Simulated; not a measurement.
## Sc(1−x)Al(x)N (rocksalt type start): ordered cells across the composition range

Aim: how do volume, mixing energy and zone-centre response change with x in Sc(1−x)Al(x)N (rocksalt type start)?

Calculated with an electronic-structure code; DFT LDA, scalar-relativistic, plane waves, PAW; PAW set soft_1.

The structure was built from a prototype and need not be the compound's stable phase.

**1. Set-up**

Symmetry: Fm-3m, No. 225, cubic system. Conventional cell: a = 4.050 Å, b = 4.050 Å, c = 4.050 Å, α = 90.00°, β = 90.00°, γ = 90.00°. Nearest to N lie 6 Al at 2.02 Å. Nearest to Al lie 6 N at 2.02 Å. Farther neighbours and most contacts between anions are not listed.

As a file:

```cif
data_structure
_symmetry_space_group_name_H-M 'Fm-3m'
_symmetry_Int_Tables_number 225
_cell_length_a 4.0500
_cell_length_b 4.0500
_cell_length_c 4.0500
_cell_angle_alpha 90.000
_cell_angle_beta 90.000
_cell_angle_gamma 90.000
_cell_volume 66.43
loop_
_atom_site_label
_atom_site_type_symbol
_atom_site_symmetry_multiplicity
_atom_site_Wyckoff_symbol
_atom_site_fract_x
_atom_site_fract_y
_atom_site_fract_z
_atom_site_occupancy
N1 N 4 b 0.00000 0.00000 0.50000 1
Al1 Al 4 a 0.00000 0.00000 0.00000 1
```

**2. First relaxation: x = 1**

The cell for x = 1 and its atoms are relaxed from a typed start.

File input.yaml:

```yaml
crystal:
  lattice:
    - [4.05, 0.0, 0.0]
    - [0.0, 4.05, 0.0]
    - [0.0, 0.0, 4.05]
  atoms:
    - { symbol: "N", position: [0.5, 0.5, 0.5] }
    - { symbol: "N", position: [0.0, 0.0, 0.5] }
    - { symbol: "N", position: [0.0, 0.5, 0.0] }
    - { symbol: "N", position: [0.5, 0.0, 0.0] }
    - { symbol: Al, position: [0.0, 0.0, 0.0] }
    - { symbol: Al, position: [0.5, 0.5, 0.0] }
    - { symbol: Al, position: [0.5, 0.0, 0.5] }
    - { symbol: Al, position: [0.0, 0.5, 0.5] }
kpoints:
  mp_grid: { grid: [6, 6, 6] }
hamiltonian:
  xc: lda
  pseudopotentials: { kind: paw, paw: { folder: soft_1 }, xc_functional: pbe }
scf:
  occupations: { method: gaussian, width: 0.02 }
output:
  forces: true
  stress: true
  eigenvalues: true
relax:
  adjacent_minimum: "off"
  f_tol: 0.004
  max_steps: 80
  cell: { stress_tol: 0.04 }
```

Run with:

```
> dft run input.yaml --threads 4 --pin off --max-ram 16384MiB --backend cpu --events-out ev --progress --plain --runs-dir out
```

Numbers of over 12 decimals in the logs are rounded to 6 here.

What it wrote:

```text
Engine: dft, aarch64-unknown-linux-gnu
Pseudopotentials: kind: paw
Pseudopotential: N, paw, valence charge 5, recommended cutoff 420 eV (normal), soft_1/N.paw
Pseudopotential: Al, paw, valence charge 3, recommended cutoff 420 eV (normal), soft_1/Al.paw
Functional definition: SPW92
  exchange = slater_x
  correlation = pw_c
Crystal: 8 atoms, lattice volume = 66.430 Å³
[...]
cell:  # Å, volume = 64.4921 Å³
    - [4.010225, 0, 0]
    - [0, 4.010225, 0]
    - [0, 0, 4.010225]
  atoms:
    - { symbol: N, position: [0.5, 0.5, 0.5] }
    - { symbol: N, position: [0, 0, 0.5] }
    - { symbol: N, position: [0, 0.5, 0] }
    - { symbol: N, position: [0.5, 0, 0] }
    - { symbol: Al, position: [0, 0, 0] }
    - { symbol: Al, position: [0.5, 0.5, 0] }
    - { symbol: Al, position: [0.5, 0, 0.5] }
    - { symbol: Al, position: [0, 0.5, 0.5] }
[key lines of the parts left out:]
SCF converged after 3 iterations
Free energy (F): -3558.653285 eV
Fermi energy:    13.637634 eV
P = ⅓ Tr σ = -0.0020 GPa (-0.020 kbar)
```

The job ended after 4.2 s (4 threads of Arm Neoverse V1, shared host; peak memory 0.34 GiB).

The steps of the relaxation:

| step | energy less that of the first step (eV) | largest force component (eV/Å) | pressure (GPa) | volume (Å³) |
| --- | --- | --- | --- | --- |
| 1 | 0.0000 | 0.0000 | -7.73 | 66.43 |
| 2 | -0.0368 | 0.0000 | -4.11 | 65.50 |
| 3 | -0.0522 | 0.0000 | 0.18 | 64.48 |
| 4 | -0.0522 | 0.0000 | 0.00 | 64.52 |
| 5* | -0.0481 | 0.0000 | -0.13 | 64.52 |
| 6 | -0.0482 | 0.0000 | 0.00 | 64.49 |
| 7* | -0.0480 | 0.0000 | 0.00 | 64.49 |

Relaxation steps marked * repeat the geometry before them on a plane-wave basis chosen anew for their cell, so energy and pressure can jump there.

Forces are held to the 192 operations that the run works with; a distortion that breaks them can't arise in this run.

| conventional cell, symmetrised | before | after | change |
| --- | --- | --- | --- |
| a (Å) | 4.050 | 4.010 | -1.0 % |
| b (Å) | 4.050 | 4.010 | -1.0 % |
| c (Å) | 4.050 | 4.010 | -1.0 % |
| volume (Å³/atom) | 8.30 | 8.06 | -2.9 % |

Final coordinates:

```xyz
8
Lattice="4.0102 0.0000 0.0000 0.0000 4.0102 0.0000 0.0000 0.0000 4.0102" Properties=species:S:1:pos:R:3 pbc="T T T"
N     2.0051    2.0051    2.0051
N     0.0000    0.0000    2.0051
N     0.0000    2.0051    0.0000
N     2.0051    0.0000    0.0000
Al    0.0000    0.0000    0.0000
Al    2.0051    2.0051    0.0000
Al    2.0051    0.0000    2.0051
Al    0.0000    2.0051    2.0051
```

This step gave:

```
pressure          : -0.002018 GPa
gap on the k-mesh : 4.711 eV
volume per atom   : 8.062 Å³
```

The relaxation ends at 8.06 Å³/atom.

**3. Relaxation of a member: x = 1**

The relaxation for x = 1 is finished with tight tolerances.

input.yaml, the sections that differ from step 2:

```yaml
crystal:
  lattice:
    - [4.0102252509, 0.0, 0.0]
    - [0.0, 4.0102252509, 0.0]
    - [0.0, 0.0, 4.0102252509]
  atoms:
    - { symbol: "N", position: [0.5, 0.5, 0.5] }
    - { symbol: "N", position: [0.0, 0.0, 0.5] }
    - { symbol: "N", position: [0.0, 0.5, 0.0] }
    - { symbol: "N", position: [0.5, 0.0, 0.0] }
    - { symbol: Al, position: [0.0, 0.0, 0.0] }
    - { symbol: Al, position: [0.5, 0.5, 0.0] }
    - { symbol: Al, position: [0.5, 0.0, 0.5] }
    - { symbol: Al, position: [0.0, 0.5, 0.5] }
scf:
  occupations: { method: fixed }
relax:
  adjacent_minimum: "off"
  f_tol: 0.001
  max_steps: 60
  cell: { stress_tol: 0.01 }
# kpoints, hamiltonian, output: as in step 2
```

What it wrote:

```text
[...]
Crystal: 8 atoms, lattice volume = 64.492 Å³
Basis set: ecut = 420 eV, 1237 PW (Γ)
Bands: 24, of which v1, the nominal top of the filled ones, is band 16 counted from 1 (15 counted from 0)
Symmetry: 192 space group operations
[...]
k-points: 20 of 216
[...]
- [0.0, 4.0102252509, 0.0]
    - [0.0, 0.0, 4.0102252509]
  atoms:
    - { symbol: N, position: [0.500000, 0.500000, 0.500000] }
    - { symbol: N, position: [0.0, 0.0, 0.500000] }
    - { symbol: N, position: [0.0, 0.500000, 0.0] }
    - { symbol: N, position: [0.500000, 0.0, 0.0] }
    - { symbol: Al, position: [0.0, 0.0, 0.0] }
    - { symbol: Al, position: [0.500000, 0.500000, 0.0] }
    - { symbol: Al, position: [0.500000, 0.0, 0.500000] }
    - { symbol: Al, position: [0.0, 0.500000, 0.500000] }
[key lines of the parts left out:]
SCF converged after 4 iterations
Free energy (F): -3558.653285 eV
Fermi energy:    11.282123 eV
P = ⅓ Tr σ = -0.0020 GPa (-0.020 kbar)
```

Wall time 1.4 s (4 threads); peak memory 0.33 GiB.

Little changed from the start: no atom moved by 0.005 Å and no cell edge by 0.1 %.

The forces vanish by symmetry.

**4. Zone-centre modes of the member: x = 1**

The zone-centre modes follow for x = 1, with the response to a field. This cell is a multiple of the primitive cell of the parent lattice, whose zone-edge modes fold onto its centre.

input.yaml, as its differences from that of step 3:

```diff
@@ -22,9 +22,6 @@
 output:
-  forces: true
-  stress: true
   eigenvalues: true
-relax:
-  adjacent_minimum: "off"
-  f_tol: 0.001
-  max_steps: 60
-  cell: { stress_tol: 0.01 }
+phonons:
+  method: dfpt
+  dielectric: true
+  rigid_motions: translations
```

What it wrote:

```text
[...]
Crystal: 8 atoms, lattice volume = 64.492 Å³
Basis set: ecut = 420 eV, 1237 PW (Γ), exchange–correlation on 60×60×60 points (8 copies of the dense FFT grid, shifted against one another)
Bands: 24, of which v1, the nominal top of the filled ones, is band 16 counted from 1 (15 counted from 0)
Symmetry: 192 space group operations
k-points: 40 of 216 (irreducible under 8 space group operations, time reversal used)
[...]
SCF iter   1: F=—  HF=-3563.024109 eV  |F-HF|=—  |Δ(HF+E_count)|=         —  Δρ=1.31e-1  dr2=1.23e1  ethr=3.10e-3  ⟨swp⟩=4.2  Hψ=3990  notcnv=0  defer=179
[...]
SCF iter   8: F=-3558.653286 eV  HF=-3558.653286 eV  |F-HF|=0.00e0  |Δ(HF+E_count)|=  1.27e-11  Δρ=1.23e-7  dr2=6.62e-12  ethr=1.00e-12  ⟨swp⟩=12.9  Hψ=5674  notcnv=0
SCF 1 converged in 8 iterations: F = -3558.653286 eV  dr2 = 6.62e-12
[...]
DFPT response loops at Γ: preconditioner auto → none (the input reference at scf.mixing.eps_inf says where Resta's filter doesn't serve); β = 0.50; Broyden in place of MSR1
── the response to a field inside a basis, on 6×6×6 k-points: an SCF that follows is theirs, and a resumed run solves both again ──
Bands: 17, of which v1, the nominal top of the filled ones, is band 16 counted from 1 (15 counted from 0)
k-points: 10 of 216
[...]
Eigensolver: Dense (10 Hₖ)
SCF iter   1: F=—  HF=-3558.642883 eV  |F-HF|=—  |Δ(HF+E_count)|=         —  Δρ=2.98e-4  dr2=9.19e-6  ethr=1.00e-1
[...]
SCF iter   3: F=-3558.642882 eV  HF=-3558.642882 eV  |F-HF|=1.79e-9  |Δ(HF+E_count)|=   8.12e-8  Δρ=3.27e-5  dr2=9.63e-8  ethr=6.13e-9
SCF 1 converged in 3 iterations: F = -3558.642882 eV  dr2 = 9.63e-8
[...]
SCF converged after 8 iterations
Free energy (F): -3558.653286 eV
[...]
Internal energy: -3558.653286 eV  (E = F + TS)
E sigma→0 (E₀):  -3558.653286 eV
Fermi energy:    11.282122 eV
[...]
--- Band table (eV; the first three rows and the last of 40) ---
  k-point 0: bands = [... 12 lower, 8.4117, 11.2821, 11.2821, 11.2821, 15.9931, 15.9931, 15.9931, 16.4263, ... 4 higher]
  k-point 1: bands = [... 12 lower, 8.5540, 10.6228, 11.0105, 11.0105, 16.4289, 16.6740, 16.7001, 16.7001, ... 4 higher]
  k-point 2: bands = [... 12 lower, 8.9685, 9.1597, 10.3559, 10.3559, 17.4133, 17.6547, 18.3271, 18.3271, ... 4 higher]
  k-point 39: bands = [... 12 lower, 10.1497, 10.1497, 10.1497, 10.1497, 17.5803, 17.5803, 17.5803, 17.5803, ... 4 higher]
--- Phonons (Γ-DFPT): 2 representative perturbations + reference, on 40 of 216 k-points (Σ response iterations 6) ---
  k mesh reduced under 8 symmetry operations, with k and −k counted as one. Each operation leaves every solved perturbation unchanged. A smaller set is not considered because the run solves the response to a homogeneous field
  ASR residual: 2.785e-5 → 0.000e0 eV/Å²; symmetrization residual: 5.716e-7 eV/Å²
  ASR residual per site (eV/Å²): 1.77e-5 1.77e-5 1.77e-5 1.77e-5 2.79e-5 2.79e-5 2.79e-5 2.79e-5
  Γ frequencies (cm⁻¹): 0.00 0.00 0.00 334.30 334.30 334.30 334.30 334.30 334.30 476.22 476.22 476.22 478.08 478.08 478.08 581.27 581.27 581.27 581.27 581.27 581.27 731.55 731.55 731.55
  ε∞ (high-frequency dielectric tensor):
        5.037901    -0.000000     0.000000
       -0.000000     5.037901     0.000000
        0.000000     0.000000     5.037901
  ε⁰ (static dielectric tensor: ions relaxed, cell fixed):
       17.671633    -0.000000     0.000000
       -0.000000    17.671633     0.000000
        0.000000     0.000000    17.671633
  ε⁰ − ε∞ (ionic part):
       12.633732    -0.000000     0.000000
       -0.000000    12.633732     0.000000
        0.000000     0.000000    12.633732
  softest optical mode at Γ: 334.30 cm⁻¹; the repairs (sum rule, projections) moved no ω² at Γ by more than (0.78 cm⁻¹)²
  Born effective charges Z* (e; rows j = field, columns β = displacement):
    site 0:
        -2.95362    0.00000    0.00000
         0.00000   -2.95362    0.00000
        -0.00000   -0.00000   -2.95362
    site 1:
        -2.95362    0.00000    0.00000
         0.00000   -2.95362    0.00000
        -0.00000   -0.00000   -2.95362
    site 2:
        -2.95362    0.00000    0.00000
         0.00000   -2.95362    0.00000
        -0.00000   -0.00000   -2.95362
    site 3:
        -2.95362    0.00000   -0.00000
         0.00000   -2.95362    0.00000
        -0.00000    0.00000   -2.95362
    site 4:
         2.95362   -0.00000   -0.00000
        -0.00000    2.95362   -0.00000
         0.00000    0.00000    2.95362
    site 5:
         2.95362   -0.00000   -0.00000
        -0.00000    2.95362   -0.00000
         0.00000    0.00000    2.95362
    site 6:
         2.95362   -0.00000    0.00000
        -0.00000    2.95362   -0.00000
         0.00000    0.00000    2.95362
    site 7:
         2.95362   -0.00000    0.00000
        -0.00000    2.95362    0.00000
         0.00000    0.00000    2.95362
  Z* charge neutrality: 2.509e-3 e pre-enforcement
  solved inside a basis spanned on kpoints, on 6×6×6 k-points, its susceptibility summed on 10×10×10: ε∞ is read to err by 1.5e-2, Z* by 1.0e-2 e (field_mesh: kpoints solves on kpoints); Z* is corrected for what the basis lacks
  optical modes at Γ without the LO–TO term, one row a degenerate level:
      ω (cm⁻¹)  modes    IR ((D/Å)²/amu)
        334.30      6             0.0000
        476.22      3             0.0000
        478.08      3           261.9406
        581.27      6             0.0000
        731.55      3             0.0000
  optical modes at Γ + LO–TO along q̂ = [1.0000, 0.0000, 0.0000]:
      ω (cm⁻¹)  modes    IR ((D/Å)²/amu)
        334.30      6             0.0000
        476.22      3             0.0000
[...]
optical modes at Γ + LO–TO along q̂ = [0.0000, 1.0000, 0.0000]:
      ω (cm⁻¹)  modes    IR ((D/Å)²/amu)
        334.30      6             0.0000
        476.22      3             0.0000
        478.08      2           174.6271
        581.27      6             0.0000
        731.55      3             0.0000
        895.40      1            87.3135
  optical modes at Γ + LO–TO along q̂ = [0.0000, 0.0000, 1.0000]:
      ω (cm⁻¹)  modes    IR ((D/Å)²/amu)
        334.30      6             0.0000
        476.22      3             0.0000
        478.08      2           174.6271
        581.27      6             0.0000
        731.55      3             0.0000
        895.40      1            87.3135
```

Run time: 17 s. Hardware: 4 threads; peak memory 0.56 GiB.

Reading the cycles: dr2 is the Hartree energy of the density residual (eV), the measure of convergence; HF is the Harris–Foulkes estimate of the energy, which meets the free energy F at convergence.

This step gave:

```yaml
sum_rule_residual_before_enforcement: 2.79e-5 eV/Å²
miss_of_the_charge_sum_rule: 0.002509 e
estimated_error_of_the_dielectric_tensor: 0.01457
estimated_error_of_the_born_charges: 0.01029 e
mean_high_frequency_dielectric_constant: 5.038
largest_born_charge_third_of_the_trace: -2.954 e
mean_static_dielectric_constant: 17.67
top_of_the_zone_centre_spectrum_with_the_field: 895.4 cm⁻¹
highest_mode_at_the_zone_centre_of_this_cell_no_lo_to_term: 731.5 cm⁻¹
lowest_mode_at_the_zone_centre_of_this_cell_translations_apart: 334.3 cm⁻¹
```

Without the LO-TO term. Patterns of degenerate modes are one choice out of their space. The modes at Γ (shares of kinetic energy by element, %):

| mode | frequency (cm⁻¹) | N % | Al % |
| --- | --- | --- | --- |
| 1 | 0.0 | 34 | 66 |
| 2 | 0.0 | 34 | 66 |
| 3 | 0.0 | 34 | 66 |
| 4 | 334.3 | 8 | 92 |
| 5 | 334.3 | 8 | 92 |
| 6 | 334.3 | 8 | 92 |
| 7 | 334.3 | 8 | 92 |
| 8 | 334.3 | 8 | 92 |
| 9 | 334.3 | 8 | 92 |
| 10 | 476.2 | 0 | 100 |
| 11 | 476.2 | 0 | 100 |
| 12 | 476.2 | 0 | 100 |
| 13 | 478.1 | 66 | 34 |
| 14 | 478.1 | 66 | 34 |
| 15 | 478.1 | 66 | 34 |
| 16 | 581.3 | 92 | 8 |
| 17 | 581.3 | 92 | 8 |
| 18 | 581.3 | 92 | 8 |
| 19 | 581.3 | 92 | 8 |
| 20 | 581.3 | 92 | 8 |
| 21 | 581.3 | 92 | 8 |
| 22 | 731.5 | 100 | 0 |
| 23 | 731.5 | 100 | 0 |
| 24 | 731.5 | 100 | 0 |

Displacements in mode 6 (334.3 cm⁻¹), the largest set to 1:
```
N1   0.00 -0.41  0.18
N2  -0.17 -0.29 -0.18
N3   0.17  0.41 -0.36
N4   0.00  0.29  0.36
Al5  0.00  1.00 -0.44
Al6  0.41  0.71  0.44
Al7 -0.41 -1.00  0.87
Al8  0.00 -0.71 -0.87
```

Displacements in mode 18 (581.3 cm⁻¹), the largest set to 1:
```
N1   0.24  1.00  0.50
N2   0.25  0.97 -0.50
N3  -0.25 -1.00 -0.12
N4  -0.24 -0.97  0.12
Al5  0.05  0.21  0.11
Al6  0.05  0.21 -0.11
Al7 -0.05 -0.21 -0.03
Al8 -0.05 -0.21  0.03
```

Levels of the cell without the LO-TO term. Lines of the infrared spectrum (strongest = 100):

| position (cm⁻¹) | relative intensity |
| --- | --- |
| 334 | 0.0 |
| 476 | 0.0 |
| 478 | 100 |
| 581 | 0.0 |
| 732 | 0.0 |

Without the field, and with the three translations set apart, the lowest mode of the cell is real, 334 cm⁻¹, and the highest lies at 731.5 cm⁻¹.

**5. First relaxation: x = 0.25**

The cell for x = 0.25 and its atoms are relaxed from a typed start.

System of this step: Sc3AlN4. It takes space group Pm-3m (No. 221, cubic). The conventional cell has a = 4.388 Å, b = 4.388 Å, c = 4.388 Å, α = 90.00°, β = 90.00°, γ = 90.00°. Nearest to N lie 6 Sc at 2.19 Å. Nearest to N lie 4 Sc at 2.19 Å and 2 Al at 2.19 Å. Nearest to Al lie 6 N at 2.19 Å. Sc has 6 N at 2.19 Å nearest. Farther neighbours and most contacts between anions are not listed.

File input.yaml:

```yaml
crystal:
  lattice:
    - [4.3875, 0.0, 0.0]
    - [0.0, 4.3875, 0.0]
    - [0.0, 0.0, 4.3875]
  atoms:
    - { symbol: "N", position: [0.5, 0.5, 0.5] }
    - { symbol: "N", position: [0.0, 0.0, 0.5] }
    - { symbol: "N", position: [0.0, 0.5, 0.0] }
    - { symbol: "N", position: [0.5, 0.0, 0.0] }
    - { symbol: Al, position: [0.0, 0.0, 0.0] }
    - { symbol: Sc, position: [0.5, 0.5, 0.0] }
    - { symbol: Sc, position: [0.5, 0.0, 0.5] }
    - { symbol: Sc, position: [0.0, 0.5, 0.5] }
kpoints:
  mp_grid: { grid: [6, 6, 6] }
hamiltonian:
  xc: lda
  pseudopotentials: { kind: paw, paw: { folder: soft_1 }, xc_functional: pbe }
scf:
  occupations: { method: gaussian, width: 0.02 }
output:
  forces: true
  stress: true
  eigenvalues: true
relax:
  adjacent_minimum: "off"
  f_tol: 0.004
  max_steps: 80
  cell: { stress_tol: 0.04 }
```

What it wrote:

```text
[...]
Crystal: 8 atoms, lattice volume = 84.460 Å³
Basis set: ecut = 420 eV, 1647 PW (Γ)
Bands: 36, of which v1, the nominal top of the filled ones, is band 28 counted from 1 (27 counted from 0)
Symmetry: 48 space group operations
[...]
k-points: 20 of 216
[...]
- [4.351307, 0, 0]
    - [0, 4.351307, 0.0]
    - [0, 0.0, 4.351307]
  atoms:
    - { symbol: N, position: [0.500000, 0.500000, 0.500000] }
    - { symbol: N, position: [0, 0, 0.500000] }
    - { symbol: N, position: [0, 0.500000, 0] }
    - { symbol: N, position: [0.500000, 0, 0] }
    - { symbol: Al, position: [0, 0, 0] }
    - { symbol: Sc, position: [0.500000, 0.500000, 0] }
    - { symbol: Sc, position: [0.500000, 0, 0.500000] }
    - { symbol: Sc, position: [0, 0.500000, 0.500000] }
[key lines of the parts left out:]
SCF converged after 4 iterations
Free energy (F): -8290.203796 eV
Fermi energy:    12.555798 eV
P = ⅓ Tr σ = -0.0003 GPa (-0.003 kbar)
```

It took 7.2 s on 4 threads; peak memory 0.42 GiB; 26 s of CPU time.

Relaxation path:

| step | energy less that of the first step (eV) | largest force component (eV/Å) | pressure (GPa) | volume (Å³) |
| --- | --- | --- | --- | --- |
| 1 | 0.0000 | 0.0000 | -5.48 | 84.46 |
| 2 | -0.0395 | 0.0000 | -0.43 | 82.57 |
| 3 | -0.0401 | 0.0000 | 0.01 | 82.41 |
| 4* | -0.0363 | 0.0000 | -0.06 | 82.41 |
| 5 | -0.0364 | 0.0000 | 0.00 | 82.39 |
| 6* | -0.0364 | 0.0000 | 0.00 | 82.39 |

Relaxation steps marked * repeat the geometry before them on a plane-wave basis chosen anew for their cell, so energy and pressure can jump there.

The run keeps the 48 symmetry operations that it works with, so distortions that break them were not tested.

| conventional cell, symmetrised | before | after | change |
| --- | --- | --- | --- |
| a (Å) | 4.388 | 4.351 | -0.8 % |
| b (Å) | 4.388 | 4.351 | -0.8 % |
| c (Å) | 4.388 | 4.351 | -0.8 % |
| volume (Å³/atom) | 10.56 | 10.30 | -2.5 % |

The relaxed structure:

```cif
data_structure
_symmetry_space_group_name_H-M 'P 1'
_symmetry_Int_Tables_number 1
_cell_length_a 4.3513
_cell_length_b 4.3513
_cell_length_c 4.3513
_cell_angle_alpha 90.000
_cell_angle_beta 90.000
_cell_angle_gamma 90.000
_cell_volume 82.39
loop_
_atom_site_label
_atom_site_type_symbol
_atom_site_fract_x
_atom_site_fract_y
_atom_site_fract_z
_atom_site_occupancy
N1 N 0.50000 0.50000 0.50000 1
N2 N 0.00000 0.00000 0.50000 1
N3 N 0.00000 0.50000 0.00000 1
N4 N 0.50000 0.00000 0.00000 1
Al5 Al 0.00000 0.00000 0.00000 1
Sc6 Sc 0.50000 0.50000 0.00000 1
Sc7 Sc 0.50000 0.00000 0.50000 1
Sc8 Sc 0.00000 0.50000 0.50000 1
```

The relaxation ends at 10.30 Å³/atom.

The cell shrank by 2.5 % in volume.

[end of part 1 of 2]

[Logs are printed without paths, hosts, clocks, repeated set-up lines and the standing remarks that a program may print on its own settings, such as how far it seeks lower states.]

[Hosts, paths, dates, database ids (printed as entryN), source tags and the programs' standing remarks are cut or masked in the printed files.]
